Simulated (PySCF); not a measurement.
Gas-phase reaction: 2 AlH + O₂ → 2 AlOH

Method: PySCF energies plus ideal-gas RRHO corrections (1 bar). The comparison is the NASA 1993 polynomial table, which mixes measured and estimated data. After a fit of one offset per element over all species, the range-separated, M06-2X, PBE0/def2-QZVP and CCSD(T)/def2-TZVPP enthalpies, where run, lie to one side of the table for AlH (-36 kJ/mol): a fault of the table's entry, another state or a shared error of the levels is possible; this was not checked at source. † marks an energy on the PBE0/def2-TZVP geometry and frequencies. MP2 freezes the core. Open shells (unrestricted): O₂ (multiplicity 3); the rest are closed-shell singlets. MP2 isn't extrapolated to the basis-set limit. The table's entry may be an old estimate for AlH, AlOH (not checked at source).

MP2/def2-TZVPP† gives ΔH°(298 K) = -877.1 kJ.

Q: What does PBE0/def2-QZVP† give, and where does the table lie?

A: PBE0/def2-QZVP†: -818.4 kJ. Table: -878.6 kJ.
